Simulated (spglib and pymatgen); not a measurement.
Ta₄CoNi in I422

Space group I422 (No. 97); a = 6.1373 Å, b = 6.1373 Å, c = 4.9060 Å, α = 90.00°, β = 90.00°, γ = 90.00°

```json
[
 {"atom": "Ta", "site": "8j", "symmetry": "..2", "x": "0.1602", "y": "0.3398", "z": "0.2500"},
 {"atom": "Co", "site": "2b", "symmetry": "422", "x": "0.0000", "y": "0.0000", "z": "0.5000"},
 {"atom": "Ni", "site": "2a", "symmetry": "422", "x": "0.0000", "y": "0.0000", "z": "0.0000"}
]
```

**Question.** List all atoms of the conventional cell.

**Answer.** 12 atoms, in fractional coordinates:

| atom | x | y | z |
|---|---|---|---|
| Ta | 0.1602 | 0.3398 | 0.2500 |
| Ta | 0.1602 | 0.6602 | 0.7500 |
| Ta | 0.3398 | 0.1602 | 0.7500 |
| Ta | 0.3398 | 0.8398 | 0.2500 |
| Ta | 0.6602 | 0.1602 | 0.2500 |
| Ta | 0.6602 | 0.8398 | 0.7500 |
| Ta | 0.8398 | 0.3398 | 0.7500 |
| Ta | 0.8398 | 0.6602 | 0.2500 |
| Co | 0.0000 | 0.0000 | 0.5000 |
| Co | 0.5000 | 0.5000 | 0.0000 |
| Ni | 0.0000 | 0.0000 | 0.0000 |
| Ni | 0.5000 | 0.5000 | 0.5000 |

Structure: Materials Project mp-1217989, relaxed with DFT. Worked out with spglib and pymatgen to 0.01 Å.
